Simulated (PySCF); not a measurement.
Gas-phase reaction: AlH₃ + 2 Al → 3 AlH

Energies from PySCF, thermal terms from the rigid-rotor harmonic-oscillator model, ideal gas at 1 bar. † marks an energy on the PBE0/def2-TZVP geometry and frequencies; other levels use their own. CCSD(T) freezes the core. Open shells (unrestricted): Al (multiplicity 2, electronic degeneracy 6); the rest are closed-shell singlets. Spin-orbit splitting is ignored; it lowers the true energy and changes the entropy of Al. AlH₃: computed as isolated molecules; such fragments, hydroxides, amides, oligomers or adducts are transient or little studied in the gas. CCSD(T) isn't extrapolated to the basis-set limit; its ΔH°(298 K) is -41.7 kJ in def2-SVP and -44.7 kJ in def2-TZVPP. The harmonic model lacks anharmonicity and excited electronic states, which grow with temperature; levels with a mode under 35 cm⁻¹ are left out.

```tsv
level	ΔE electronic, kJ	ΔH°(298 K), kJ	ΔS°(298 K), J/K	ΔG°(1200 K), kJ
CCSD(T)/def2-TZVPP†	-29	-45	26	-75
PBE0/def2-TZVP	-8	-24	26	-54
r2SCAN/def2-TZVP†	11	-5	26	-35
ωB97M-V/def2-TZVP†	-48	-64	26	-94
ωB97X-V/def2-TZVP†	-20	-35	26	-65
```
ΔH° is lowest at ωB97M-V/def2-TZVP† and highest at r2SCAN/def2-TZVP†. No reference value is set beside these.
